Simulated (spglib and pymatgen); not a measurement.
Er6Zn23 structure problem

```
CELL_PARAMETERS angstrom
      0.00000     6.23915     6.23915
      6.23915     0.00000     6.23915
      6.23915     6.23915     0.00000
ATOMIC_POSITIONS crystal
  Er 0.79360 0.20640 0.79360
  Er 0.20640 0.79360 0.20640
  Er 0.79360 0.20640 0.20640
  Er 0.20640 0.79360 0.79360
  Er 0.79360 0.79360 0.20640
  Er 0.20640 0.20640 0.79360
  Zn 0.82843 0.82843 0.82843
  Zn 0.17157 0.17157 0.17157
  Zn 0.48529 0.17157 0.17157
  Zn 0.51471 0.82843 0.82843
  Zn 0.82843 0.82843 0.51471
  Zn 0.17157 0.17157 0.48529
  Zn 0.17157 0.48529 0.17157
  Zn 0.82843 0.51471 0.82843
  Zn 0.50000 0.50000 0.50000
  Zn 0.00000 0.50000 0.00000
  Zn 0.50000 0.00000 0.00000
  Zn 0.50000 0.00000 0.50000
  Zn 0.00000 0.50000 0.50000
  Zn 0.00000 0.00000 0.50000
  Zn 0.50000 0.50000 0.00000
  Zn 0.37712 0.37712 0.37712
  Zn 0.62288 0.62288 0.62288
  Zn 0.13136 0.62288 0.62288
  Zn 0.86864 0.37712 0.37712
  Zn 0.37712 0.37712 0.86864
  Zn 0.62288 0.62288 0.13136
  Zn 0.62288 0.13136 0.62288
  Zn 0.37712 0.86864 0.37712
```

Give it as an XYZ file.


```xyz
29
Lattice="0.0000 6.2391 6.2391 6.2391 0.0000 6.2391 6.2391 6.2391 0.0000" Properties=species:S:1:pos:R:3 pbc="T T T"
Er     6.2391     9.9028     6.2391
Er     6.2391     2.5755     6.2391
Er     2.5755     6.2391     6.2391
Er     9.9028     6.2391     6.2391
Er     6.2391     6.2391     9.9028
Er     6.2391     6.2391     2.5755
Zn    10.3374    10.3374    10.3374
Zn     2.1409     2.1409     2.1409
Zn     2.1409     4.0982     4.0982
Zn    10.3374     8.3801     8.3801
Zn     8.3801     8.3801    10.3374
Zn     4.0982     4.0982     2.1409
Zn     4.0982     2.1409     4.0982
Zn     8.3801    10.3374     8.3801
Zn     6.2391     6.2391     6.2391
Zn     3.1196     0.0000     3.1196
Zn     0.0000     3.1196     3.1196
Zn     3.1196     6.2391     3.1196
Zn     6.2391     3.1196     3.1196
Zn     3.1196     3.1196     0.0000
Zn     3.1196     3.1196     6.2391
Zn     4.7058     4.7058     4.7058
Zn     7.7725     7.7725     7.7725
Zn     7.7725     4.7058     4.7058
Zn     4.7058     7.7725     7.7725
Zn     7.7725     7.7725     4.7058
Zn     4.7058     4.7058     7.7725
Zn     4.7058     7.7725     4.7058
Zn     7.7725     4.7058     7.7725
```

The structure is the DFT-relaxed one (GGA, GGA+U or r2SCAN) of Materials Project entry mp-30615. Analysis: spglib and pymatgen, 0.01 Å.
